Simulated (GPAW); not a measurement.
**Input and output of a self-consistent single point for Na3VSO3 (P1, 16 atoms in the cell) (GPAW)**

Computed with PBEsol, GPAW PAW datasets PBEsol (made by gpaw-setup) (plane waves; GPAW).

This input was run:

```python
from ase import Atoms
from ase.units import GPa
from gpaw import GPAW, PW

atoms = Atoms(['Na', 'Na', 'Na', 'Na', 'Na', 'Na', 'V', 'V', 'S', 'S', 'O', 'O', 'O', 'O', 'O', 'O'],
              cell=[[4.332400, 2.501312, 4.125493],
                    [-4.332400, 2.501312, 4.125493],
                    [0.000000, -5.002625, 4.125493]],
              scaled_positions=[[0.705729, 0.415392, 0.098244],
                                [0.116489, 0.700061, 0.402633],
                                [0.400413, 0.071778, 0.701829],
                                [0.591739, 0.886003, 0.221767],
                                [0.896827, 0.217333, 0.590921],
                                [0.181376, 0.599278, 0.895460],
                                [0.687741, 0.689174, 0.663938],
                                [0.180906, 0.196139, 0.188062],
                                [0.507434, 0.514138, 0.501312],
                                [1.004049, 0.993897, 1.010247],
                                [0.532752, 0.702261, 0.922689],
                                [0.916114, 0.533745, 0.722158],
                                [0.707602, 0.926589, 0.520684],
                                [0.420133, 0.205879, 0.026482],
                                [0.209813, 0.037525, 0.415994],
                                [0.049243, 0.419168, 0.225940]],
              pbc=True)

calc = GPAW(mode=PW(950),
            xc='PBEsol',
            kpts=(3, 3, 3),
            occupations={'name': 'fixed-uniform'},
            nbands=-4,
            convergence={'forces': 0.001, 'bands': -2},
            symmetry={'symmorphic': False, 'tolerance': 0.0005},
            maxiter=150)

atoms.calc = calc

energy = atoms.get_potential_energy()
print('Energy (eV):', round(energy, 6))
forces = atoms.get_forces()
print('Forces (eV/Ang):')
print(forces.round(5))
stress = atoms.get_stress()
print('Stress (GPa, Voigt):', (stress / GPa).round(4))
```

The program printed (abridged):

```
Input parameters:
  convergence: {bands: -2,
                forces: 0.001}
  kpts: [3 3 3]
  maxiter: 150
  mode: {ecut: 950.0,
         name: pw}
  nbands: -4
  occupations: {name: fixed-uniform}
  symmetry: {symmorphic: False,
             tolerance: 0.0005}
  xc: PBEsol

species:
  Na:
    name: Sodium
    Z: 11.0
    valence: 7
    core: 4
    charge: 0.0
    file: Na.PBEsol.gz

    # Using partial waves for Na as LCAO basis

  V:
    name: Vanadium
    Z: 23.0
    valence: 13
    core: 10
    charge: 0.0
    file: V.PBEsol.gz

    # Using partial waves for V as LCAO basis

  S:
    name: Sulfur
    Z: 16.0
    valence: 6
    core: 10
    charge: 0.0
    file: S.PBEsol.gz

    # Using partial waves for S as LCAO basis

  O:
    name: Oxygen
    Z: 8.0
    valence: 6
    core: 2
    charge: 0.0
    file: O.PBEsol.gz

    # Using partial waves for O as LCAO basis

Reference energy: -111917.572485  # eV

Spin-paired calculation

Convergence criteria:
 Maximum [total energy] change in last 3 cyles: 0.0005 eV / valence electron
 Maximum integral of absolute [dens]ity change: 0.0001 electrons / valence electron
 Maximum integral of absolute [eigenst]ate change: 4e-08 eV^2 / valence electron
 Maximum change in the atomic [forces] across last 2 cycles: 0.001 eV/Ang OR
Maximum error relative to the maximum force is below inf
 Maximum number of scf [iter]ations: 150

Symmetries present (total): 1
Symmetries with fractional translations: 0
27 k-points: 3 x 3 x 3 Monkhorst-Pack grid
14 k-points in the irreducible part of the Brillouin zone
       k-points in crystal coordinates                weights
   0:     0.00000000    0.00000000    0.00000000          1/27
   1:     0.00000000    0.00000000    0.33333333          2/27
   2:     0.00000000    0.33333333   -0.33333333          2/27
   3:     0.00000000    0.33333333    0.00000000          2/27
   4:     0.00000000    0.33333333    0.33333333          2/27
   5:     0.33333333   -0.33333333   -0.33333333          2/27
   6:     0.33333333   -0.33333333    0.00000000          2/27
   7:     0.33333333   -0.33333333    0.33333333          2/27
   8:     0.33333333    0.00000000   -0.33333333          2/27
   9:     0.33333333    0.00000000    0.00000000          2/27
          ...
  13:     0.33333333    0.33333333    0.33333333          2/27

Wave functions: Plane wave expansion
  Cutoff energy: 950.000 eV
  Number of coefficients (min, max): 17820, 17860
  Pulay-stress correction: 0.000000 eV/Ang^3 (de/decut=0.000000)

Occupation numbers: # Uniform distribution of occupation numbers

Eigensolver

Densities:
  Coarse grid: 48*48*48 grid
  Fine grid: 96*96*96 grid
  Total Charge: 0.000000

Density mixing:
  Method: separate
  Backend: pulay
  Linear mixing parameter: 0.05
  old densities: 5
  Damping of long wavelength oscillations: 50

Hamiltonian:
  XC and Coulomb potentials evaluated on a 96*96*96 grid
  External potential:
    NoExternalPotential

XC parameters: PBEsol with 2 nearest neighbor stencil

Number of atoms: 16
Number of atomic orbitals: 100
Number of bands in calculation: 62
Number of valence electrons: 116
Bands to converge: 60

Density initialized from atomic densities
  62 bands from LCAO basis set

Atomic positions and initial magnetic moments

Positions:
   0 Na     1.257856    2.312796    5.030482    ( 0.0000,  0.0000,  0.0000)
   1 Na    -2.528267    0.028224    5.029731    ( 0.0000,  0.0000,  0.0000)
   2 Na     1.423778   -2.329890    4.843411    ( 0.0000,  0.0000,  0.0000)
   3 Na    -1.274869    2.586877    7.011312    ( 0.0000,  0.0000,  0.0000)
   4 Na     2.943840   -0.169294    7.034300    ( 0.0000,  0.0000,  0.0000)
   5 Na    -1.810519   -2.526991    6.914797    ( 0.0000,  0.0000,  0.0000)
   6 V     -0.006208    0.122661    8.419525    ( 0.0000,  0.0000,  0.0000)
   7 V     -0.065995    0.002304    2.331345    ( 0.0000,  0.0000,  0.0000)
   8 S     -0.029044    0.047394    6.282647    ( 0.0000,  0.0000,  0.0000)
   9 S      0.043983   -0.056401   12.410279    ( 0.0000,  0.0000,  0.0000)
  10 O     -0.734381   -1.526714    8.901584    ( 0.0000,  0.0000,  0.0000)
  11 O      1.656575    0.013864    8.960641    ( 0.0000,  0.0000,  0.0000)
  12 O     -0.948739    1.482835    8.889922    ( 0.0000,  0.0000,  0.0000)
  13 O      0.928234    1.433372    2.691859    ( 0.0000,  0.0000,  0.0000)
  14 O      0.746421   -1.462392    2.736572    ( 0.0000,  0.0000,  0.0000)
  15 O     -1.602663    0.041349    2.864540    ( 0.0000,  0.0000,  0.0000)

Unit cell:
           periodic     x           y           z      points  spacing
  1. axis:    yes    4.332400    2.501312    4.125493    48     0.1337
  2. axis:    yes   -4.332400    2.501312    4.125493    48     0.1337
  3. axis:    yes    0.000000   -5.002625    4.125493    48     0.1337

  Lengths:   6.484284   6.484284   6.484285
  Angles:   83.847107  83.847107  83.847110

Effective grid spacing dv^(1/3) = 0.1344

     iter     time        total  log10-change:
                         energy   eigst   dens  force
iter:   1 --:--:--  -107.608460   +0.41
iter:   2 --:--:--  -103.712707   -0.52  -1.05
iter:   3 --:--:--   -98.282590   +0.21  -1.11
iter:   4 --:--:--   -97.865573   -1.11  -1.38
iter:   5 --:--:--   -97.918415   -1.28  -1.39
iter:   6 --:--:--   -97.485076   -0.61  -1.40
iter:   7 --:--:--   -97.494353   -0.93  -1.68
iter:   8 --:--:--   -97.229365   -1.12  -1.80
iter:   9 --:--:--   -97.156969   -2.33  -2.02
iter:  10 --:--:--   -97.177583   -1.70  -2.16
iter:  11 --:--:--   -97.130783c  -2.01  -2.17
iter:  12 --:--:--   -97.132278c  -2.44  -2.50
iter:  13 --:--:--   -97.128034c  -3.24  -2.70
iter:  14 --:--:--   -97.118338c  -2.93  -2.74
iter:  15 --:--:--   -97.119452c  -3.22  -2.90
iter:  16 --:--:--   -97.118368c  -3.77  -2.96
   [... 9 lines left out ...]
iter:  26 --:--:--   -97.118185c  -4.82  -3.51
iter:  27 --:--:--   -97.118176c  -4.83  -3.71
iter:  28 --:--:--   -97.118178c  -5.24  -3.85
iter:  29 --:--:--   -97.118162c  -5.24  -3.90
iter:  30 --:--:--   -97.118159c  -5.65  -4.00
iter:  31 --:--:--   -97.118159c  -5.86  -4.17c
iter:  32 --:--:--   -97.118158c  -5.73  -4.19c
iter:  33 --:--:--   -97.118157c  -6.13  -4.22c
iter:  34 --:--:--   -97.118156c  -6.15  -4.28c
iter:  35 --:--:--   -97.118158c  -6.00  -4.46c
iter:  36 --:--:--   -97.118156c  -6.31  -4.57c
iter:  37 --:--:--   -97.118156c  -6.52  -4.73c
iter:  38 --:--:--   -97.118156c  -6.79  -4.84c
iter:  39 --:--:--   -97.118156c  -6.84  -4.86c
iter:  40 --:--:--   -97.118156c  -7.01  -4.91c
iter:  41 --:--:--   -97.118156c  -7.14  -5.00c
iter:  42 --:--:--   -97.118156c  -7.09  -5.08c
iter:  43 --:--:--   -97.118156c  -7.27  -5.14c
iter:  44 --:--:--   -97.118156c  -7.30  -5.24c
iter:  45 --:--:--   -97.118156c  -7.43c -5.35c
iter:  46 --:--:--   -97.118156c  -7.46c -5.39c -3.02c

Converged after 46 iterations.

Dipole moment: (-2.895027, 3.865692, -13.996504) |e|*Ang

Energy contributions relative to reference atoms: (reference = -111917.572485)

Kinetic:        +65.966874
Potential:      -80.924307
External:        +0.000000
XC:             -83.676427
Entropy (-ST):   +0.000000
Local:           +1.515704
SIC:             +0.000000
--------------------------
Free energy:    -97.118156
Extrapolated:   -97.118156

Showing only first 2 kpts
 Kpt  Band  Eigenvalues  Occupancy
  0    56      0.84581    2.00000
  0    57      0.99639    2.00000
  0    58      3.25880    0.00000
  0    59      3.43460    0.00000

  1    56      0.76864    2.00000
  1    57      0.98000    2.00000
  1    58      3.28363    0.00000
  1    59      3.51980    0.00000

Fermi level: 2.12760

Gap: 2.262 eV
Transition (v -> c):
  (s=0, k=0, n=57, [0.00, 0.00, 0.00]) -> (s=0, k=0, n=58, [0.00, 0.00, 0.00])
No difference between direct/indirect transitions
Energy (eV): -97.118156

Forces in eV/Ang:
  0 Na    0.11268    0.05653   -0.41038
  1 Na   -0.24426    0.14955   -0.06401
  2 Na   -0.27725   -0.27915    0.20144
  3 Na   -0.36056    0.67271   -0.44905
  4 Na    0.16570   -0.23000   -0.08304
  5 Na    0.30212    0.12526    0.44022
  6 V    -0.21288   -3.67812    2.04217
  7 V     4.78052    0.84712   -1.82315
  8 S     0.23610    0.09809   -1.00262
  9 S    -0.51636    0.11552    0.58239
 10 O     0.78532    3.23566   -0.64102
 11 O    -1.48078    0.87488   -0.44169
 12 O     0.84662   -1.02430    0.41130
 13 O    -1.50540   -1.76795    0.15956
 14 O    -0.53005    0.66844    0.37730
 15 O    -2.10156    0.13569    0.69991

Stress tensor:
     0.011430     0.006516     0.004357
     0.006516     0.042484    -0.001760
     0.004357    -0.001760     0.003277
Stress (GPa, Voigt): [ 1.8313  6.8068  0.525  -0.282   0.6981  1.044 ]
```

The run converged in 46 iterations. GPAW prints stress with tension positive.

At such cutoffs GPAW's stress carries a finite-basis (Pulay) error, which enters relaxed cells too; its log prints stress with tension positive.

The starting cell comes from a database of computed structures (which also holds hypothetical and non-ambient phases and stackings), without a prior relaxation at this level. Its atoms were displaced at random from the sites of space group no. 161. Forces in this geometry exceed 1 eV/Å.

Cost on one core of a shared machine: roughly 20 min.
